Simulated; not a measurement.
Some atoms of an NVE trajectory of AlN (zinc blende; a metastable form), cell Al32N32, with the crystal as the starting point [in the run: it stayed crystalline; mean temperature 287 K (target 300 K); density 3.17 g/cm³, volume +2 % from the start crystal's]; time step 1.0 fs, velocity Verlet. Level of theory: PBE (plane waves, PAW). On the run's last frame a denser k-mesh moved the forces by 0.013 eV/Å rms, the static pressure by 0.16 GPa and the free energy by -15 meV/atom, which is about how far such values are converged.

```
atom  mass (u)                x y z (Å)                       v (Å/fs)                F (eV/Å)
----  --------  -----------------------  -----------------------------  ----------------------
N20     14.007  1.29252 7.91060 1.08141  -0.003247 -0.007407 -0.001158   -1.1430 0.1958 0.0993
Al27    26.982  0.22630 6.78539 6.56697    0.002654 -0.004036 0.002828   -1.8923 0.8353 0.9315
Al31    26.982  2.30565 6.83753 4.42786   -0.003772 -0.006058 0.000412  0.8200 -0.1624 -0.5876
Al59    26.982  4.49959 6.84569 6.60721     0.005004 0.003337 0.002538  -0.1040 -0.5467 0.6923
```

Problem. Give their positions one step later.

Solution. x' = x + vΔt + FΔt²/(2m), with 1 eV/(Å·u) = 0.0096485 Å/fs².
```csv
atom,x' y' z' (Å)
N20,1.28888 7.90326 1.08029
Al27,0.22861 6.78150 6.56996
Al31,2.30202 6.83144 4.42817
Al59,4.50458 6.84893 6.60987
```
